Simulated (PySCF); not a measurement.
Precursor series W Cl-CH3. Isolated molecules, 0 K electronic values unless said otherwise. One relaxed conformer stands for each flexible species; it need not be the lowest.

Level of theory: PBE-D3(BJ)/def2-TZVP // PBE-D3(BJ)/def2-SVP (PySCF). All candidates: neutral, multiplicity 1. 

The LUMO is -3.67 eV, the HOMO is -6.32 eV and the HOMO–LUMO gap is 2.66 eV.

**Question.** Identify which member has these values.
A) [W(Cl)6]
B) [W(Cl)(CH3)5]
C) [W(Cl)2(CH3)4]
D) [W(Cl)4(CH3)2]

**Answer.** B, [W(Cl)(CH3)5]. The others give [W(Cl)6]: -5.74 eV, -7.85 eV, 2.11 eV; [W(Cl)2(CH3)4]: -4.49 eV, -6.64 eV, 2.15 eV; [W(Cl)4(CH3)2]: -5.16 eV, -7.12 eV, 1.96 eV
